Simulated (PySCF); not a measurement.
disilene (H₄Si₂), singlet, geometry from GFN2-xTB. Base run: CCSD(T)/aug-cc-pVDZ (PySCF).

PySCF was given this input:
```python
from pyscf import gto, scf, cc

mol = gto.Mole()
mol.atom = '''
    Si   -1.06301838   -0.00106828    0.27946208
    Si    1.06301838    0.00106828   -0.27946208
    H    -1.93108315    1.06430371   -0.23947154
    H    -1.84942813   -1.22265888    0.06238573
    H     1.93108315   -1.06430371    0.23947154
    H     1.84942813    1.22265888   -0.06238573
'''
mol.basis = 'aug-cc-pvdz'
mol.verbose = 4
mol.max_memory = 1800
mol.build()

mf = scf.RHF(mol)
mf.kernel()

mycc = cc.CCSD(mf, frozen=10)
mycc.kernel()
et = mycc.ccsd_t()
print('E(CCSD(T)) = %.10f' % (mycc.e_tot + et))
```

The base run was repeated with changes; each row names its change, and settings that it needs were set with it.

| change | ΔE vs base (kcal/mol) | MP2 correlation (Eh) | CC correlation without the perturbative part (Eh) | basis functions |
|---|---|---|---|---|
| base | 0.000 | -0.21157 | -0.25662 | 90 |
| method = mp2 | … | -0.21157 | - | 90 |
| method = ccsd | 6.78 | -0.21157 | -0.25662 | 90 |
| method = cisd | 23.91 | - | - | 90 |

Q: Complete the blanks.

A: 
- method = mp2, ΔE vs base (kcal/mol): 35.05
